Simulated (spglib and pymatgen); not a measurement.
# Ca₅As₃ in P6₃/mcm

Space group P6₃/mcm (No. 193); a = b = 8.4988 Å, c = 6.7726 Å, α = β = 90.00°, γ = 120.00°

```tsv
atom	site	symmetry	x	y	z
Ca	4d	3.2	0.3333	0.6667	0.0000
Ca	6g	m2m	0.2539	0.2539	0.2500
As	6g	m2m	0.6108	0.6108	0.2500
```

### Question
Expand the sites to the full conventional cell.

### Answer
16 atoms, in fractional coordinates:

| atom | x | y | z |
|---|---|---|---|
| Ca | 0.3333 | 0.6667 | 0.0000 |
| Ca | 0.3333 | 0.6667 | 0.5000 |
| Ca | 0.6667 | 0.3333 | 0.0000 |
| Ca | 0.6667 | 0.3333 | 0.5000 |
| Ca | 0.0000 | 0.2539 | 0.7500 |
| Ca | 0.0000 | 0.7461 | 0.2500 |
| Ca | 0.2539 | 0.0000 | 0.7500 |
| Ca | 0.2539 | 0.2539 | 0.2500 |
| Ca | 0.7461 | 0.0000 | 0.2500 |
| Ca | 0.7461 | 0.7461 | 0.7500 |
| As | 0.0000 | 0.3892 | 0.2500 |
| As | 0.0000 | 0.6108 | 0.7500 |
| As | 0.3892 | 0.0000 | 0.2500 |
| As | 0.3892 | 0.3892 | 0.7500 |
| As | 0.6108 | 0.0000 | 0.7500 |
| As | 0.6108 | 0.6108 | 0.2500 |

Structure: Materials Project mp-10047, relaxed with DFT. Worked out with spglib and pymatgen to 0.01 Å.
